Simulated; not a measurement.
**Optical spectrum of MgO (Fm-3m) with electron-hole interaction**

How strongly are electron and hole bound in MgO (Fm-3m), and what does that do to ε₂?

Calculated with an electronic-structure code; G0W0 and the Bethe-Salpeter equation on PBE, plane waves, PAW.

### 1. Starting point

Symmetry: Fm-3m, No. 225, cubic system. The conventional cell has a = 4.194 Å, b = 4.194 Å, c = 4.194 Å, α = 90.00°, β = 90.00°, γ = 90.00°. Nearest to Mg lie 6 O at 2.10 Å. Nearest to O lie 6 Mg at 2.10 Å. Farther neighbours and most contacts between anions are not listed.

The cell and positions are those that the Materials Project relaxed with its own functionals (PBE, PBE+U or r2SCAN), kept fixed.

### 2. G0W0 for the gap opening

G0W0 replaces the xc potential by the self-energy, built once from these orbitals. Only a window of levels is corrected, while the sums run over the empty bands that the input names. This step takes PAW set soft_1 files.

This step: G0W0 on PBE, plane waves, PAW; PAW set soft_1.

input.yaml

```yaml
crystal:
  lattice:
    - [0.0, 2.0970013927, 2.0970013927]
    - [2.0970013927, 0.0, 2.0970013927]
    - [2.0970013927, 2.0970013927, 0.0]
  atoms:
    - { symbol: Mg, position: [0.0, 0.0, 0.0] }
    - { symbol: O, position: [0.5, 0.5, 0.5] }
kpoints:
  mp_grid: { grid: [8, 8, 8] }
hamiltonian:
  xc: pbe
  pseudopotentials: { kind: paw, paw: { folder: soft_1 } }
scf:
  occupations: { method: fixed }
gw:
  n_empty_bands: 76
  ecut_chi: 150.0
  qp_bands: [v2, c2]
  qp_kpoints: band_edges
  screening: { model: contour_deformation }
```

Run with:

```sh
$ dft run input.yaml --threads 3 --pin off --max-ram 92160MiB --backend cuda --events-out ev --progress --plain --runs-dir out --devices 1 --max-vram 13GiB
```

Numbers of over 12 decimals in the logs are rounded to 6 here.

Log:

```text
GPUs: using 1 of 1 available (devices: 1).
Engine: dft, x86_64-unknown-linux-gnu
Pseudopotentials: kind: paw
Pseudopotential: Mg, paw, valence charge 10, recommended cutoff 420 eV (normal), soft_1/Mg.paw
Pseudopotential: O, paw, valence charge 6, recommended cutoff 420 eV (normal), soft_1/O.paw
Functional definition: PBE
  parameter kappa = 0.804
  parameter beta = 0.066725
  exchange = pbe_x(kappa = kappa, mu = beta*pi^2/3)
  correlation = pbe_c(beta = beta)
device memory: the entry about to start is reckoned to put 0.4 GiB on a device that reports 50.7 GiB free (of which the cap on the GPU budget leaves the run 13.0 GiB)
GPU FFT provider: cuFFT
GPU libraries: cuBLAS 13.8.2, cuFFT 12.4.0, cuSOLVER 12.3.4
Crystal: 2 atoms, lattice volume = 18.443 Å³
Basis set: ecut = 420 eV, 339 PW (Γ)
Bands: 12, of which v1, the nominal top of the filled ones, is band 8 counted from 1 (7 counted from 0)
Symmetry: 48 space group operations
Space group: Fm-3m (ITA 225), of the structure as read, at distance tolerance 2.6e-5 Å
k-points: 29 of 512
Non-local potential: Mg, projectors of the file, l = 0: 3, l = 1: 2, l = 2: 1
Non-local potential: O, projectors of the file, l = 0: 2, l = 1: 2, l = 2: 1
PAW form: soft (Blöchl's): semilocal exchange-correlation on the pseudo side does not see the compensation charge
PAW one-centre angular grid: Mg, 110 points (default); XC on 64 Gauss nodes
PAW one-centre angular grid: O, 110 points (default); XC on 64 Gauss nodes
Initial density: superposition of atomic densities (chi_scale 0.1, normalization cell, long waves kept (reshape's long-wave potential 0.00 eV rms))
[...]
gw.qp_kpoints: band_edges: 14 of 29 stored k-points solved, in 1 pass; an edge of the gap read off the rows below is read off those points alone
    valence top: of the k-points left out ik 12 came nearest to being solved in a further pass, in band 7 (counted from 1, as in the quasiparticle table): it holds the edge there only if its correction is more favourable than any solved in that band by at least 0.741 eV; those differ by 0.446 eV
    conduction bottom: of the k-points left out ik 12 came nearest to being solved in a further pass, in band 9 (counted from 1, as in the quasiparticle table): it holds the edge there only if its correction is more favourable than any solved in that band by at least 3.073 eV; those differ by 0.702 eV
    ik  band        ε_KS         Σx   Σc(E_QP)       V_xc       Z   E_QP_lin       E_QP  E_QP is
     0     7      8.2162   -26.4736     4.1801   -20.9599  0.7920     6.8668     6.8826  root
     0     8      8.2162   -26.4736     4.1801   -20.9599  0.7920     6.8668     6.8826  root
     0     9     13.0890   -10.1548    -3.6570   -14.9022  0.8480    14.1856    14.1794  root
     0    10     24.1069    -3.7290    -4.8635    -9.6552  0.8371    25.1819    25.1696  root
     1     7      8.1119   -26.3679     4.2031   -20.8094  0.7916     6.7399     6.7565  root
     1     8      8.1119   -26.3679     4.2031   -20.8094  0.7916     6.7399     6.7565  root
     1     9     13.9993   -10.9361    -3.6289   -15.7438  0.8411    15.1859    15.1782  root
     1    10     22.4176    -4.1056    -4.8353    -9.9607  0.8342    23.4486    23.4373  root
[...]
28     7      5.2471   -23.9138     4.5622   -17.5720  0.7809     3.4262     3.4674  root
    28     8      6.4310   -24.7719     4.3940   -18.7527  0.7861     4.7765     4.8059  root
    28     9     19.9654    -7.8928    -4.6945   -13.9897  0.8208    21.3869    21.3678  root
    28    10     19.9654    -7.8928    -4.6945   -13.9897  0.8208    21.3869    21.3678  root
[key lines of the parts left out:]
SCF converged after 6 iterations
Free energy (F): -2494.122640 eV
Fermi energy:    8.216166 eV
```

It took 33 s on 1 × NVIDIA H100 80GB HBM3 (shared by 6 runs) with 3 threads of AMD EPYC 7R13 (Zen 3), shared host; peak memory 1.1 GiB.

The column dr2 measures how far the density is from self-consistency, as an energy; F and HF (Harris–Foulkes) agree once it is small.

Numbers from this step:

| Property | Result |
| --- | --- |
| bands summed | 84 |
| RPA ε∞ on this mesh (eigenvalues) | 3.030, 3.030, 3.030 |
| plane waves in the screening matrix | 65 |
| q-points in the mesh | 512 |
| G0W0 gap on the mesh | 7.297 eV |
| k of the valence top | 0, 0, 0 |
| k of the conduction bottom | 0, 0, 0 |
| starting gap on the mesh | 4.873 eV |
| Z at the valence top | 0.7920 |
| Z at the conduction bottom | 0.8480 |
| least direct G0W0 gap on the computed points | 7.297 eV |

The gap on the mesh goes from 4.87 eV to 7.30 eV, a correction of +2.42 eV. Between the two edge states, bare exchange in place of the xc potential would open the gap by 10.26 eV, and correlation takes back 7.84 eV.

The least gap on the mesh changes by +2.424 eV; this is taken as a rigid shift (scissors) of the empty bands in the next step.

### 3. The Bethe-Salpeter equation

Light makes an electron and a hole together. The Bethe-Salpeter equation adds their screened attraction and their exchange, in a window of bands around the gap. The screening is rebuilt for this mesh, statically, with 29 empty bands and 150 eV, which need not match the G0W0 run that gave the shift.

This step: Bethe-Salpeter equation with static RPA screening on PBE, plane waves, PAW; PAW set soft_1.

input.yaml, the sections that differ from step 2:

```yaml
gw:
  n_empty_bands: 29
  ecut_chi: 150
  qp_bands: [v1, c1]
  qp_kpoints: []
  bse:
    transition_bands: [v3, c2]
    qp_source: scissors
    spin: both
    broadening: 0.15
    e_max: 13
    de: 0.1
    n_excitons: 12
    scissors: 2.424
# crystal, kpoints, hamiltonian, scf: as in step 2
```

Log:

```text
GPUs: using 1 of 1 available (devices: 1).
[...]
GPU FFT provider: cuFFT
GPU libraries: cuBLAS 13.8.2, cuFFT 12.4.0, cuSOLVER 12.3.4
Crystal: 2 atoms, lattice volume = 18.443 Å³
Basis set: ecut = 420 eV, 339 PW (Γ)
Bands: 12, of which v1, the nominal top of the filled ones, is band 8 counted from 1 (7 counted from 0)
Symmetry: 48 space group operations
[...]
k-points: 29 of 512
[...]
GPU buffer pool allocated for 8000 grid points (all kernels)
[...]
SCF iter   1: F=—  HF=-2494.086301 eV  |F-HF|=—  |Δ(HF+E_count)|=         —  Δρ=7.13e-2  dr2=5.03e-1  ethr=3.10e-3  ⟨swp⟩=4.1  Hψ=1965  notcnv=0  defer=20
[...]
SCF iter   6: F=-2494.122640 eV  HF=-2494.122640 eV  |F-HF|=2.13e-8  |Δ(HF+E_count)|=   8.24e-6  Δρ=1.79e-5  dr2=1.93e-8  ethr=6.25e-10  ⟨swp⟩=4.0  Hψ=1566  notcnv=0
SCF 1 converged in 6 iterations: F = -2494.122640 eV  dr2 = 1.93e-8
[...]
NSCF: frozen V_eff on 29 k-points, pencils in batches of 32, up to order 48
[...]
G₀W₀ screening: q 1/29
[... further progress lines ...]
BSE kernel: spin channel 1/2
BSE solve: spin channel 1/2
BSE kernel: spin channel 2/2
BSE solve: spin channel 2/2
SCF converged after 6 iterations
Free energy (F): -2494.122640 eV
[...]
Internal energy: -2494.122640 eV  (E = F + TS)
E sigma→0 (E₀):  -2494.122640 eV
Fermi energy:    8.216166 eV
[...]
--- Band table (eV; the first three rows and the last of 29) ---
  k-point 0: bands = [... 4 lower, -9.0985, 8.2162, 8.2162, 8.2162, 13.0890, 24.1069, 24.1069, 24.1069]
  k-point 1: bands = [... 4 lower, -8.9257, 7.2614, 8.1119, 8.1119, 13.9993, 22.4176, 24.4708, 24.4708]
  k-point 2: bands = [... 4 lower, -8.4774, 5.5425, 7.8713, 7.8713, 15.4415, 20.8843, 24.9989, 24.9989]
  k-point 28: bands = [... 4 lower, -7.4559, 5.2471, 5.2471, 6.4310, 19.9654, 19.9654, 20.5526, 23.9397]
--- G₀W₀: static screening alone, 512 q-points, 29 empty bands' worth ---
[...]
no quasiparticle row is asked (gw.qp_kpoints: []): no self-energy is formed
--- BSE, the full Hamiltonian: transition bands 6..10 (1-based), QP source scissors Δ = 2.4240 eV, η = 0.1500 eV ---
  direct gap over the transition bands E_g = 7.2968 eV
  independent-particle ε₂ (isotropic): the first peak in photon energy that reaches 0.5 of the largest value on the photon grid stands at 10.3000 eV
  singlet: D = 3078 transitions (at most N_k N_v N_c = 512·3·4), matrices of 3.19 MB by symmetry, their asymmetry as assembled 1.61e-13
    solver: dense (3078 poles)
    ε₂ (isotropic): the first peak in photon energy that reaches 0.5 of the largest value on the photon grid stands at 7.5000 eV
    lowest excitons Ω (binding E_g − Ω): Ω1 = 6.6716 eV (0.6253 eV) Ω2 = 6.6716 eV (0.6253 eV) Ω3 = 6.6716 eV (0.6253 eV)
  triplet (exchange-off; dark — its exciton energies are the physical product): D = 3078 transitions (at most N_k N_v N_c = 512·3·4), matrices of 3.19 MB by symmetry, their asymmetry as assembled 1.61e-13
    solver: dense (3078 poles)
[...]
```

Wall time 16 s (1 × NVIDIA H100 80GB HBM3 (shared by 6 runs) with 3 threads); peak memory 1 GiB; 21 s of CPU time.

bse_excitons_triplet.tsv:

```text
# bse excitons: channel = triplet (dark — its exciton energies are the physical product), n_excitons = 12 (ranked ascending in energy_ev)
# transition_bands = [6, 10] (1-based inclusive; [v3, c2]), kernel dimension D = 3078 (at most N_k N_v N_c = 512 x 3 x 4), memory of the matrices that symmetry leaves = 3191648 bytes
# qp_source = scissors, shift_ev = 2.424000
# broadening_ev = 0.150000
# hamiltonian = full (excitation and de-excitation coupled)
# exchange_cutoff = none
# solver = dense
# direct_gap_ev = 7.296820
# matrix_asymmetry = 1.611972e-13
# rank	energy_ev	weight_ang2	binding_ev
1	6.629271	5.341152e0	0.667549
2	6.629271	5.341152e0	0.667549
3	6.629271	5.341152e0	0.667549
4	7.365497	9.756057e0	-0.068676
5	7.365497	9.756057e0	-0.068676
6	7.365497	9.756057e0	-0.068676
7	7.678407	0.000000e0	-0.381587
8	7.678407	0.000000e0	-0.381587
9	7.678407	0.000000e0	-0.381587
10	7.695064	0.000000e0	-0.398244
11	7.695064	0.000000e0	-0.398244
12	7.787910	0.000000e0	-0.491090
```

Numbers from this step:

```
RPA ε∞ on this mesh (eigenvalues)                              : 3.021, 3.021, 3.021
lowest singlet exciton                                         : 6.672 eV
binding of the lowest state below the direct gap               : 0.6253 eV
first strong exciton (over a fiftieth of the strongest listed) : 6.672 eV
direct gap of the transition levels                            : 7.297 eV
transitions in the window                                      : 3078
lowest triplet exciton                                         : 6.629 eV
triplet binding                                                : 0.6675 eV
```

The binding is 0.98 times the screened Coulomb term of one mesh cell (0.64 eV), so it is not shown settled.

The lowest singlet stands at 6.672 eV, 0.625 eV under the least direct gap on its mesh.

Singlet. Lines of the exciton spectrum (strongest = 100):

```
position (eV)  lines merged                   label  weight, relative
        6.672             3        binding 0.625 eV                43
        7.469             3  0.172 eV above the gap               100
        7.678             3  0.382 eV above the gap               0.0
        7.705             2  0.408 eV above the gap               0.0
        7.794             1  0.497 eV above the gap               0.0
```

Labels count from the least direct gap. A state built on deeper or higher bands can be bound though it lies near or above that gap.

The ε₂ has structure finer than the step of the table below, so its rows give means over 0.5 eV, whole bins alone (the curve runs from 0 to 13 eV). Peaks (eV: height): BSE xx=yy=zz 6.70: 2.84, 7.50: 6.10, 8.80: 5.08, 10.00: 6.51, 10.80: 3.39, 11.90: 8.30; no interaction, no local fields xx=yy=zz 8.30: 1.73, 10.30: 2.76, 11.00: 3.00, 11.70: 4.84.

Lorentzian half-width 0.15 eV; transition window only. Limits: finite bands, cutoff and mesh; exciton not shown settled in the k mesh. ε₂ against photon energy; means over each step:

```
photon energy (eV)  BSE xx=yy=zz  no interaction, no local fields xx=yy=zz
               0.5       0.00271                                   0.00130
               1.0       0.00553                                   0.00264
               1.5       0.00859                                   0.00404
               2.0        0.0121                                   0.00556
               2.5        0.0162                                   0.00724
               3.0        0.0212                                   0.00915
               3.5        0.0278                                    0.0114
               4.0        0.0369                                    0.0141
               4.5        0.0504                                    0.0175
               5.0        0.0728                                    0.0220
               5.5         0.118                                    0.0283
               6.0         0.263                                    0.0386
               6.5          1.53                                    0.0612
               7.0          1.58                                     0.207
               7.5          3.96                                     0.328
               8.0          1.55                                     0.582
               8.5          2.75                                      1.21
               9.0          3.95                                     0.768
               9.5          3.13                                      1.15
              10.0          4.71                                      1.91
              10.5          2.43                                      1.68
              11.0          2.54                                      2.39
              11.5          2.62                                      3.48
              12.0          5.64                                      3.18
              12.5          2.12                                      2.60
```

Lorentzian half-width 0.15 eV; transition window only. Table of ε₁ by photon energy:

```
photon energy (eV)  BSE xx=yy=zz  no interaction, no local fields xx=yy=zz
               0.0          2.56                                      2.24
               0.5          2.56                                      2.24
               1.0          2.58                                      2.25
               1.5          2.60                                      2.26
               2.0          2.63                                      2.28
               2.5          2.68                                      2.30
               3.0          2.74                                      2.32
               3.5          2.82                                      2.36
               4.0          2.93                                      2.40
               4.5          3.07                                      2.45
               5.0          3.27                                      2.52
               5.5          3.57                                      2.60
               6.0          4.09                                      2.71
               6.5          5.34                                      2.86
               7.0          4.18                                      3.14
               7.5          2.24                                      3.01
               8.0          3.09                                      3.72
               8.5          4.75                                      2.91
               9.0          2.55                                      3.11
               9.5          1.84                                      3.56
              10.0          2.69                                      3.71
              10.5         0.963                                      2.69
              11.0         0.406                                      3.69
              11.5          2.55                                      4.49
              12.0         -2.44                                      1.20
              12.5         -1.17                                      2.55
              13.0        -0.176                                      2.53
```

[end of part 1 of 2]

[Paths, hosts, dates, memory and timing lines, banners, echoed tables and standing remarks are left out of the program output.]

[Logs are printed without paths, hosts, clocks, repeated set-up lines and the standing remarks that a program may print on its own settings, such as how far it seeks lower states.]

[Runs of the session that timed out or met a known fault of the program may be left out.]

[Cells called generated may have been cut or substituted from an entry of the Crystallography Open Database or the Materials Project.]

[Hosts, paths, dates, database ids (printed as entryN), source tags and the programs' standing remarks are cut or masked in the printed files.]
